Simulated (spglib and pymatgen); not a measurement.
Space group P-3m1 (No. 164); a = b = 5.1092 Å, c = 7.5002 Å, α = β = 90.00°, γ = 120.00°

| atom | site | symmetry | x | y | z |
|---|---|---|---|---|---|
| Ba | 1a | -3m. | 0.0000 | 0.0000 | 0.0000 |
| Be | 2d | 3m. | 0.6667 | 0.3333 | 0.2975 |
| P | 2d | 3m. | 0.3333 | 0.6667 | 0.2920 |
| O | 2d | 3m. | 0.3333 | 0.6667 | 0.4924 |
| O | 6i | .m. | 0.0084 | 0.5042 | 0.2116 |

The cell is strained by -3 % along [110]; perpendicular directions and fractional coordinates are kept.

**Question.** Which space group has the crystal after this change?

**Answer.** Monoclinic, point group 2/m (order 4, from 12), Pearson symbol mS26. Sites in one of the equivalent settings:

Space group C2/m (No. 12); a = 8.8494 Å, b = 4.9559 Å, c = 7.5002 Å, α = 90.00°, β = 90.00°, γ = 90.00°

```csv
atom,site,symmetry,x,y,z
Ba,2a,2/m,0.0000,0.0000,0.0000
Be,4i,m,0.1667,0.5000,0.2975
P,4i,m,0.3333,0.0000,0.2920
O,4i,m,0.3333,0.0000,0.4924
O,8j,1,0.2521,0.2437,0.2116
O,4i,m,0.4958,0.0000,0.2116
```

The structure is the DFT-relaxed one (GGA, GGA+U or r2SCAN) of Materials Project entry mp-1227988. Worked out with spglib and pymatgen to 0.01 Å.
